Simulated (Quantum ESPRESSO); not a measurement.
Sr₂CaI₆, space group P-31m (No. 162):

```xyz
9
Lattice="8.1512 0.0000 0.0000 -4.0756 7.0591 0.0000 0.0000 0.0000 7.1899" Properties=species:S:1:pos:R:3 pbc="T T T"
Sr     0.0000     4.7061     3.5950
Sr     4.0756     2.3530     3.5950
Ca     0.0000     0.0000     0.0000
I     -2.7349     4.7370     5.4488
I     -1.3407     2.3221     1.7411
I      1.3407     2.3221     5.4488
I      2.7349     4.7370     1.7411
I      5.4698     0.0000     5.4488
I      2.6813     0.0000     1.7411
```
The geometry is a computed Materials Project entry, not a measured one. It is Sr2CaI6 in P-31m; whether this form has been observed was not checked. Stability against distortions was not tested.

```csv
site,Wyckoff letter,site symmetry
Sr,d,32
Ca,a,-3m
I,k,m
```

Cores are frozen. Sr, I had no test against all-electron runs. Spin–orbit coupling is left out, a limit on I. Where η passes 0.9 the sign of Vzz means little.

**Question.** Where does symmetry force the field gradient to vanish or to be axial, and what does a PBE PAW density (pw.x of a modified build of Quantum ESPRESSO, JTH datasets) with the all-electron reconstruction of Petrilli and co-workers give?

**Answer.** 
| site | by symmetry | Vzz (a.u.) | η_Q |
|---|---|---|---|
| Sr | axial, η = 0 (an axis of order 3 or more) | 0.026 | 0.00 |
| Ca | axial, η = 0 (an axis of order 3 or more) | under 0.02 | – |
| I | η is free | -1.893 | 0.99 |
